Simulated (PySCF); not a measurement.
Gas-phase reaction: Ga2H6 + C4H6 (butadiene) + 2 NH2 → 2 GaNH2 + 2 C2H6

Computed with PySCF and rigid-rotor harmonic-oscillator thermochemistry at 1 bar. † marks an energy on the PBE0/def2-TZVP geometry and frequencies; other levels use their own. MP2 freezes the core. Open shells (unrestricted): NH2 (multiplicity 2); the rest are closed-shell singlets. Ga: all electrons, no relativistic terms. Ga2H6, GaNH2: computed as isolated molecules; such fragments, hydroxides, amides, oligomers or adducts are transient or little studied in the gas. MP2 isn't extrapolated to the basis-set limit; its ΔH°(298 K) is -637.5 kJ in def2-SVP and -639.6 kJ in def2-TZVPP. The harmonic model lacks anharmonicity and excited electronic states, which grow with temperature; levels with a mode under 35 cm⁻¹ are left out. Internal rotation in C4H6 (butadiene), C2H6 is treated as a harmonic vibration of one conformer, which makes the entropy rough.

ΔH° and ΔS° at 298 K: BLYP/def2-TZVP† -649 kJ, -5 J/K; MP2/def2-SVP† -638 kJ, -5 J/K; MP2/def2-TZVPP† -640 kJ, -5 J/K; PBE/def2-TZVP† -641 kJ, -5 J/K; PBE0/def2-QZVP† -625 kJ, -5 J/K; PBE0/def2-TZVP -625 kJ, -5 J/K.

Task: With the heat capacities included, give log10 K (1 bar) at 500, 800, 1200, 1400, 2500 K from BLYP/def2-TZVP†, MP2/def2-SVP†, MP2/def2-TZVPP†, PBE/def2-TZVP†, PBE0/def2-QZVP†, PBE0/def2-TZVP.

Result: 
| T (K) | BLYP/def2-TZVP† | MP2/def2-SVP† | MP2/def2-TZVPP† | PBE/def2-TZVP† | PBE0/def2-QZVP† | PBE0/def2-TZVP |
|---|---|---|---|---|---|---|
| 500 | 67.3 | 66.2 | 66.4 | 66.5 | 64.8 | 64.8 |
| 800 | 41.5 | 40.8 | 41.0 | 41.0 | 40.0 | 40.0 |
| 1200 | 27.0 | 26.5 | 26.6 | 26.7 | 25.9 | 25.9 |
| 1400 | 22.8 | 22.4 | 22.4 | 22.5 | 21.9 | 21.9 |
| 2500 | 11.5 | 11.3 | 11.3 | 11.3 | 11.0 | 11.0 |
